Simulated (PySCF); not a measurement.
Gas-phase reaction: VOF3 + SF3 = VF5 + SO + F

Energies from PySCF, thermal terms from the rigid-rotor harmonic-oscillator model, ideal gas at 1 bar. † marks an energy on the PBE0/def2-TZVP geometry and frequencies; other levels use their own. MP2 and CCSD(T) freeze the core. 6-31G* has spherical d functions here. Open shells (unrestricted): SF3 (multiplicity 2), SO (multiplicity 3), F (multiplicity 2); the rest are closed-shell singlets. Spin-orbit splitting is ignored; it lowers the true energy and changes the entropy of F. B3LYP is the form with VWN-RPA correlation. MP2 isn't extrapolated to the basis-set limit. CCSD(T) isn't extrapolated to the basis-set limit. Warning, large T1 diagnostic: VF5, VOF3 (CCSD(T)/def2-SVP†).

```csv
level,"ΔH°(298 K), kJ"
B3LYP/6-31G*,234
CCSD(T)/def2-SVP†,238
HF/6-31G*,…
M06-2X/def2-TZVP†,291
MP2/def2-TZVPP†,397
PBE/def2-TZVP†,…
PBE0/def2-QZVP†,282
r2SCAN/def2-TZVP†,…
LDA/def2-TZVP†,406
ωB97M-V/def2-TZVP†,299
ωB97X-V/def2-TZVP†,…
```

**Question.** What belongs in the gaps?

**Answer.** 
- HF/6-31G*, ΔH°(298 K), kJ: 62
- PBE/def2-TZVP†, ΔH°(298 K), kJ: 313
- r2SCAN/def2-TZVP†, ΔH°(298 K), kJ: 264
- ωB97X-V/def2-TZVP†, ΔH°(298 K), kJ: 293
